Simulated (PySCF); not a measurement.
Gas-phase reaction: AlH3 + 2 Cl = AlHCl2 + H2

Computed with PySCF and rigid-rotor harmonic-oscillator thermochemistry at 1 bar. † marks an energy on the PBE0/def2-TZVP geometry and frequencies; other levels use their own. 6-31G* has spherical d functions here. Open shells (unrestricted): Cl (multiplicity 2, electronic degeneracy 6); the rest are closed-shell singlets. Spin-orbit splitting is ignored; it lowers the true energy and changes the entropy of Cl. B3LYP is the form with VWN-RPA correlation. AlH3, AlHCl2: computed as isolated molecules; such fragments, hydroxides, amides, oligomers or adducts are transient or little studied in the gas. The harmonic model lacks anharmonicity and excited electronic states, which grow with temperature; levels with a mode under 35 cm⁻¹ are left out.

ΔH° and ΔS° at 298 K: B3LYP/6-31G* -680 kJ, -125 J/K; M06-2X/def2-TZVP† -747 kJ, -125 J/K; PBE0/def2-SVP† -715 kJ, -125 J/K; r2SCAN/def2-TZVP† -744 kJ, -125 J/K; ωB97M-V/def2-TZVP† -735 kJ, -125 J/K.

Question: With the heat capacities included, give log10 K (1 bar) at 600, 800, 1000, 1800, 2500 K from B3LYP/6-31G*, M06-2X/def2-TZVP†, PBE0/def2-SVP†, r2SCAN/def2-TZVP†, ωB97M-V/def2-TZVP†.

Answer: 
```tsv
T (K)	B3LYP/6-31G*	M06-2X/def2-TZVP†	PBE0/def2-SVP†	r2SCAN/def2-TZVP†	ωB97M-V/def2-TZVP†
600	52.8	58.6	55.8	58.3	57.5
800	38.0	42.3	40.3	42.1	41.6
1000	29.1	32.6	30.9	32.4	32.0
1800	13.3	15.2	14.3	15.1	14.9
2500	7.7	9.1	8.5	9.1	8.9
```
